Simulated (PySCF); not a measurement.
B3LYP has the VWN-RPA correlation part, as in Gaussian. Delta-SCF ions had no search for a lower state. Excitations are Tamm–Dancoff values on a coarser integration grid. The basis has no diffuse functions, so Rydberg states are missing or too high.

# C6H6O2, SMILES `Oc1ccc(O)cc1` (H–O–C–C torsion 0°, C–C–O–H torsion -180°) (charge 0, multiplicity 1)

All values below come from PySCF with B3LYP-D3(BJ)/def2-SVP.

```json
{
 "HOMO": "-5.57 eV",
 "dipole_moment": "0.00 D",
 "LUMO": "-0.34 eV",
 "HOMO–LUMO gap": "5.23 eV",
 "S1 excitation (TDA)": "4.83 eV",
 "S1 oscillator strength": "0.082",
 "brightest of the four lowest singlets (TDA)": "6.18 eV",
 "T1 excitation (TDA)": "3.60 eV",
 "S1–T1 gap (TDA)": "1.23 eV",
 "vertical ionisation energy (Delta-SCF)": "7.74 eV",
 "adiabatic ionisation energy (no zero-point term)": "7.49 eV",
 "hole reorganisation energy (four-point)": "48.4 kJ/mol",
 "total_energy": "-382.4345 Ha",
 "cost": "roughly 5 core-minutes"
}
```

```xyz
14

O      2.6388     0.7877     0.3021
C      1.3489     0.3742     0.1499
C      1.0014    -0.9625    -0.0879
C     -0.3349    -1.3350    -0.2367
C     -1.3489    -0.3742    -0.1499
O     -2.6388    -0.7877    -0.3021
C     -1.0014     0.9625     0.0879
C      0.3349     1.3350     0.2367
H      3.2281     0.0274     0.2192
H      1.7853    -1.7232    -0.1579
H     -0.6093    -2.3751    -0.4220
H     -3.2281    -0.0274    -0.2192
H     -1.7853     1.7232     0.1579
H      0.6093     2.3751     0.4220
```
Charge 0, spin multiplicity 1.
